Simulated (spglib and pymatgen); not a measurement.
Mn$_{6}$PbO$_{12}$ structure problem

Space group C2/m (No. 12); a = 13.646 Å, b = 8.717 Å, c = 9.614 Å, α = γ = 90.00°, β = 133.56°

```json
[
 {"atom": "Mn", "site": "8j", "symmetry": "1", "x": "0.3361", "y": "0.3339", "z": "0.1843"},
 {"atom": "Mn", "site": "8j", "symmetry": "1", "x": "0.1474", "y": "0.3341", "z": "0.4795"},
 {"atom": "Mn", "site": "4i", "symmetry": "m", "x": "0.1460", "y": "0.0000", "z": "0.4738"},
 {"atom": "Mn", "site": "4i", "symmetry": "m", "x": "0.3330", "y": "0.0000", "z": "0.1806"},
 {"atom": "Pb", "site": "4g", "symmetry": "2", "x": "0.0000", "y": "0.2763", "z": "0.0000"},
 {"atom": "O", "site": "4i", "symmetry": "m", "x": "0.2046", "y": "0.5000", "z": "0.0558"},
 {"atom": "O", "site": "8j", "symmetry": "1", "x": "0.1553", "y": "0.1701", "z": "0.3475"},
 {"atom": "O", "site": "8j", "symmetry": "1", "x": "0.1527", "y": "0.1664", "z": "0.6088"},
 {"atom": "O", "site": "4i", "symmetry": "m", "x": "0.0432", "y": "0.0000", "z": "0.7188"},
 {"atom": "O", "site": "8j", "symmetry": "1", "x": "0.4563", "y": "0.1662", "z": "0.2775"},
 {"atom": "O", "site": "8j", "symmetry": "1", "x": "0.2017", "y": "0.1690", "z": "0.0555"},
 {"atom": "O", "site": "4i", "symmetry": "m", "x": "0.3409", "y": "0.0000", "z": "0.6443"},
 {"atom": "O", "site": "4i", "symmetry": "m", "x": "0.3492", "y": "0.0000", "z": "0.3911"}
]
```

Q: List the strongest reflections for Cu Kα radiation (λ = 1.54184 Å).

A: Simulated powder pattern, Cu Kα, λ = 1.54184 Å (kinematic, ideal powder, no thermal factors, no anomalous dispersion; the 30 strongest lines at most, above 1 %, up to 2θ = 90°):

```tsv
2θ (°)	I/Imax (%)	hkl
20.38	47	(020)
24.09	64	(021)
24.23	63	(-2 2 1)
25.57	42	(002)
26.13	41	(-4 0 2)
27.28	47	(220)
27.63	47	(-2 2 2)
28.44	57	(201)
28.82	100	(-4 0 1)
29.11	100	(-2 0 3)
29.49	56	(-4 0 3)
32.92	28	(022)
33.36	27	(-4 2 2)
35.24	26	(221)+(-5 1 3)
35.55	23	(-4 2 1)
35.80	22	(-2 2 3)
36.11	23	(-4 2 3)
37.19	76	(-3 3 1)+(-1 3 2)
40.68	17	(202)
41.43	73	(330)+(-2 0 4)
41.98	29	(-3 3 3)
46.59	24	(-2 2 4)+(-6 2 2)
49.16	22	(331)
50.28	28	(-5 3 4)
55.77	28	(600)
57.53	27	(-6 0 6)
60.09	28	(-7 3 2)
60.38	22	(-3 3 5)
68.89	24	(134)
70.58	17	(-9 3 5)
```

Coordinates from mp-757454 of the Materials Project (computed, not measured). By spglib and pymatgen, symprec 0.01 Å.
